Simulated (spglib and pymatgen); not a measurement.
# Mn(SeO3)2 structure problem

The cell below is in an arbitrary setting: basis, origin, orientation and order of atoms are not standard.

```xyz
18
Lattice="5.5060 -3.1098 6.1076 -3.4210 7.2439 2.6638 -9.3631 5.7919 -1.2648" Properties=species:S:1:pos:R:3 pbc="T T T"
Mn    -0.1892     2.3745     3.8237
Mn    -4.8708     5.2705     3.1913
O     -3.7477     5.6165     4.6691
O     -5.4138     7.0738     3.2706
O     -5.9938     4.9245     1.7136
O     -7.7934     8.0703     3.2383
O     -8.8557     9.1078     1.0818
O     -4.3278     3.4671     3.1120
O     -3.4395     5.7076     2.0161
O      0.0808     0.7544     2.8629
O     -0.4593     3.9947     4.7845
O     -1.9482     2.4707     3.1444
O      3.0611    -0.9585     5.6314
O     -0.8858     1.4331     5.3008
Se    -4.3327     6.6513     5.9152
Se    -5.4089     3.8897     0.4675
Se    -3.2385     2.7399     4.2528
Se    -6.5031     7.8011     2.1299
```

Find the space group, the conventional cell and the occupied Wyckoff positions.

Monoclinic, point group 2/m, Pearson symbol mP18; the primitive cell holds 18 atoms. Sites, in one of the equivalent choices of origin:

Space group P2₁/c (No. 14); a = 5.0742 Å, b = 6.7472 Å, c = 8.7914 Å, α = 90.00°, β = 124.23°, γ = 90.00°

```tsv
atom	site	symmetry	x	y	z
Mn	2a	-1	0.0000	0.0000	0.0000
Se	4e	1	0.6837	0.1745	0.1993
O	4e	1	0.1953	0.9176	0.2463
O	4e	1	0.2821	0.2205	0.0831
O	4e	1	0.7055	0.1607	0.0094
```

Coordinates from mp-28669 of the Materials Project (computed, not measured). By spglib and pymatgen, symprec 0.01 Å.
